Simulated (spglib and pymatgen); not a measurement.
Space group Pnma (No. 62); a = 7.1824 Å, b = 5.5753 Å, c = 10.2788 Å, α = β = γ = 90.00°

| atom | site | symmetry | x | y | z |
|---|---|---|---|---|---|
| Eu | 4c | .m. | 0.0377 | 0.2500 | 0.2980 |
| Eu | 4c | .m. | 0.1801 | 0.2500 | 0.9345 |
| In | 4c | .m. | 0.2127 | 0.2500 | 0.6125 |

Question: Do the factor-group analysis of the Γ-point phonons.

Answer: Point group mmm, 12 atoms in the primitive cell, 36 modes. Γ = 6Ag + 3B1g + 6B2g + 3B3g + 3Au + 6B1u + 3B2u + 6B3u. Acoustic: B1u + B2u + B3u. IR active: 5B1u + 2B2u + 5B3u. Raman active: 6Ag + 3B1g + 6B2g + 3B3g. Silent: 3Au. (Labels as in phonopy's character tables, standard setting.)

The structure is the DFT-relaxed one (GGA, GGA+U or r2SCAN) of Materials Project entry mp-1095519. By spglib and pymatgen, symprec 0.01 Å.
